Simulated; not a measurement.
## NbP: a form to analyse

Space group P6₃/mmc (No. 194); a = b = 3.2866 Å, c = 6.6799 Å, α = β = 90.00°, γ = 120.00°

```tsv
atom	site	symmetry	x	y	z
Nb	2a	-3m.	0.0000	0.0000	0.0000
P	2c	-6m2	0.3333	0.6667	0.2500
```

List the spots of the zero-order Laue zone for the beam along [211].

one of each Friedel pair, out to 0.94 1/Å (kinematic intensities, thin crystal, no double diffraction; above 0.5 % of the strongest):

| hkl | g (1/Å) | d (Å) | I (%) |
|---|---|---|---|
| 1 -1 -1 | 0.382 | 2.619 | 19 |
| 0 1 -1 | 0.382 | 2.619 | 19 |
| 1 0 -2 | 0.462 | 2.166 | 100 |
| 1 -2 0 | 0.609 | 1.643 | 79 |
| 2 -2 -2 | 0.764 | 1.309 | 32 |
| 0 2 -2 | 0.764 | 1.309 | 32 |
| 2 0 -4 | 0.923 | 1.083 | 8.2 |
| 2 -3 -1 | 0.942 | 1.062 | 1.7 |
| 1 -3 1 | 0.942 | 1.062 | 1.7 |

Cell and atoms are relaxed ones (HSE06, not spin-polarised, no dispersion term). These elements were put into this structure type; it need not be a real phase. By spglib and pymatgen, symprec 0.01 Å.
